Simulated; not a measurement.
**Scanning the volume in random rock-salt alloy of HfN and TiN**

The script changes the volume step by step and solves each geometry.

Calculated with an electronic-structure code; Kohn-Sham DFT, PBE, PAW set soft_1, plane waves.

### Step 1. The starting structure

The cell holds 64 atoms: 28 Ti, 32 N and 4 Hf. Cell: a = 8.555 Å, b = 8.555 Å, c = 8.555 Å, α = 90.0°, β = 90.0°, γ = 90.0°. Rock-salt HfN, 2 x 2 x 2 conventional cells, 28 of 32 Hf sites given to Ti at random (x = 0.875), lattice by Vegard's rule (a = 4.277 A); displaced by a Gaussian of 0.02 A.

### Step 2. Script and output

The script builds the cell with ASE, from fixed seeds where it draws at random, so the run can be repeated from this text alone. The 2×2×2 mesh is chosen so that along the periodic directions points times cell width come to 17.1 Å or more. A smearing of 0.025 eV is typed, narrow for a metal. The PAW files are read from a folder beside the script (unnamed code's set soft_1), and the density starts from superposed atoms. The atoms are relaxed first, so that the scan starts at or near a minimum at this cell. The cell is scaled with the atoms at fixed fractional positions, and a Birch–Murnaghan curve is fitted.

The input, sweep.py:

```python
import time
import warnings
import numpy as np
from ase.build import bulk
from ase.eos import EquationOfState
from ase.units import GPa
import dft as az

warnings.simplefilter("ignore", az.DeckWarning)
u = bulk('HfN', 'rocksalt', a=4.2774, cubic=True)
atoms = u.repeat([2, 2, 2])
rng = np.random.default_rng(141)
sites = rng.permutation([a.index for a in atoms if a.symbol == 'Hf'])
new = ['Ti'] * 28
for k, e in zip(sites, new): atoms[k].symbol = e
atoms.rattle(0.02, seed=141)
atoms.wrap()
print(f"{len(atoms)} atoms ({atoms.get_chemical_formula()}), volume {atoms.get_volume():.1f} A^3")

def setup(atoms):
    return (
        az.Crystal.from_ase(atoms)
        .calculation()
        .functional("pbe")
        .pseudopotentials("paw", paw={"folder": "./paw"}, xc_functional="pbe")
        .basis(450)
        .kpoints(2, 2, 2)
        .occupations("fermi_dirac", width=0.025)
    )

def gap_of(report):
    e = np.concatenate(report["eigenvalues_ev"]); f = np.concatenate(report["occupations"])
    f = f / f.max()  # a half-filled level counts on both sides, so the gap is then zero
    return e[f > 0.3].max(), e[f < 0.7].min()

def relaxed(atoms):
    steps = []
    calc = setup(atoms).relax(force_tolerance=0.03, max_steps=49).forces()
    keep = lambda event: steps.append(event["data"]) if event["event"] == "relax_step" and event["data"].get("accepted", True) else None
    try:
        az.Session.from_yaml(calc.to_yaml()).plan(threads=4).execute(on_event=keep)
    except az.NonConvergedError as error:
        print("relaxation stopped at the step limit:", str(error).split(". ")[0])
    final = atoms.copy()
    final.set_cell(steps[-1].get("cell_ang", atoms.cell))
    final.positions = steps[-1]["positions_ang"]
    print(f"{len(steps)} steps, energy change {steps[-1]['lagrangian_ev'] - steps[0]['lagrangian_ev']:+.3f} eV, largest force component {steps[-1]['allowed_force_max_ev_ang']:.3f} eV/A", flush=True)
    return final

start = time.time()
start_cell = relaxed(atoms)
start_cell.set_constraint()
print(f"relaxed first, in {time.time() - start:.0f} s")

rows = []
for x in [0.94, 0.96, 0.98, 1, 1.02, 1.04, 1.06]:
    a = start_cell.copy()
    a.set_cell(a.cell[:] * x ** (1 / 3), scale_atoms=True)
    try:
        r = setup(a).forces().stress().band_table().run(threads=4).report
    except az.DftError as error:
        print(x, 'failed:', str(error)[:110])
        continue
    print(x, f"F = {r['free_energy_ev']:.4f} eV after {r['n_iterations']} iterations", flush=True)
    homo, lumo = gap_of(r)
    rows.append((x, r['free_energy_ev'], np.sqrt(np.mean(np.square(r['forces_ev_ang']))), max(lumo - homo, 0), np.trace(r['stress_gpa']) / 3))
low = min(e for _, e, *_ in rows)
print("      V/V0  E - Emin (meV/atom)  rms force (eV/A)  gap (eV)  P (GPa)")
for x, e, f, gap, p in rows:
    print(f"{x:10.3f} {1000 * (e - low) / len(atoms):20.2f} {f:17.3f} {gap:9.3f} {p:8.2f}")
eos = EquationOfState([x * atoms.get_volume() for x, *_ in rows], [e for _, e, *_ in rows], "birchmurnaghan")
v0, e0, b0 = eos.fit()
print(f"fit with the ions carried along unrelaxed: V0 = {v0 / len(atoms):.3f} A^3/atom ({v0 / atoms.get_volume():.3f} of the start), B0 = {b0 / GPa:.1f} GPa")
```

Run with:

```sh
$ python sweep.py
```

What it wrote:

```text
64 atoms (Hf4N32Ti28), volume 626.1 A^3
4 steps, energy change -1.024 eV, largest force component 0.020 eV/A
relaxed first, in 244 s
0.94 F = -145273.4158 eV after 14 iterations
0.96 F = -145274.9571 eV after 13 iterations
0.98 F = -145275.9417 eV after 13 iterations
1 F = -145276.4308 eV after 14 iterations
1.02 F = -145276.4702 eV after 14 iterations
1.04 F = -145276.1069 eV after 14 iterations
1.06 F = -145275.3795 eV after 13 iterations
      V/V0  E - Emin (meV/atom)  rms force (eV/A)  gap (eV)  P (GPa)
     0.940                47.72             0.054     0.000    23.48
     0.960                23.64             0.033     0.000    16.03
     0.980                 8.26             0.014     0.000     9.32
     1.000                 0.62             0.008     0.000     3.28
     1.020                 0.00             0.023     0.000    -2.16
     1.040                 5.68             0.039     0.000    -7.07
     1.060                17.04             0.054     0.000   -11.49
fit with the ions carried along unrelaxed: V0 = 9.898 A^3/atom (1.012 of the start), B0 = 272.4 GPa
```

Run time: 15 min. Hardware: 4 threads of Arm Neoverse V1, shared host; peak memory 5.8 GiB; 59 min of CPU time.

### Step 3. Summary of results

- lowest point of the scan: 1.02 times the starting volume
- energy range: 47.7 meV/atom
- fitted volume: 9.898 Å³/atom
- fitted bulk modulus, ions unrelaxed: 272.4 GPa

What this shows: The lowest of the points computed is at 1.02 times the starting volume; the scan spans 47.7 meV/atom. With the ions carried along unrelaxed the modulus tends to lie above the relaxed one. Bands overlap or touch in every run, so the cell is a metal at this level and any non-zero gap printed is a spacing between sampled levels. A metal needs a dense mesh, and this one wasn't tested.

[Logs are printed without paths, hosts, clocks, repeated set-up lines and the standing remarks that a program may print on its own settings, such as how far it seeks lower states.]

[Hosts, paths, dates, database ids (printed as entryN), source tags and the programs' standing remarks are cut or masked in the printed files.]

[Scripts of this kind were picked in part by their result: those with far moves, changed bonds, near-zero gaps or large misses at database cells are mostly left out.]
